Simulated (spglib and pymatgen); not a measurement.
## Ho$_{3}$Cu$_{3}$Sb$_{4}$: a form to analyse

The cell below is in an arbitrary setting: basis, origin, orientation and order of atoms are not standard.

```
Ho3Cu3Sb4
1.0
    0.00000     9.56077     0.00000
    9.56077     0.00000     0.00000
    4.78038     4.78038    -4.78038
Cu Ho Sb
6 6 8
Direct
  0.01935   0.09650   0.99915
  0.89435   0.22150   0.49915
  0.64435   0.59650   0.24915
  0.14435   0.72150   0.49915
  0.39435   0.84650   0.74915
  0.51935   0.34650   0.99915
  0.51935   0.84650   0.99915
  0.89435   0.34650   0.74915
  0.01935   0.59650   0.99915
  0.39435   0.22150   0.49915
  0.64435   0.72150   0.49915
  0.14435   0.09650   0.24915
  0.76935   0.13128   0.33937
  0.26935   0.47150   0.65893
  0.76935   0.63128   0.83937
  0.10957   0.81172   0.15893
  0.60957   0.31172   0.65893
  0.26935   0.47150   0.15893
  0.42913   0.97150   0.33937
  0.92913   0.97150   0.83937
```

Q: Reduce this cell to its standard setting and name the space group.

A: Cubic, point group -43m, Pearson symbol cI40; the primitive cell holds 20 atoms. Sites, in one of the equivalent choices of origin:

Space group I-43d (No. 220); a = 9.5608 Å, b = 9.5608 Å, c = 9.5608 Å, α = 90.00°, β = 90.00°, γ = 90.00°

```tsv
atom	site	symmetry	x	y	z
Ho	12b	-4..	0.1250	0.5000	0.2500
Cu	12a	-4..	0.0000	0.2500	0.3750
Sb	16c	.3.	0.1701	0.1701	0.1701
```

Structure: Materials Project mp-1189310, relaxed with DFT. Worked out with spglib and pymatgen to 0.01 Å.
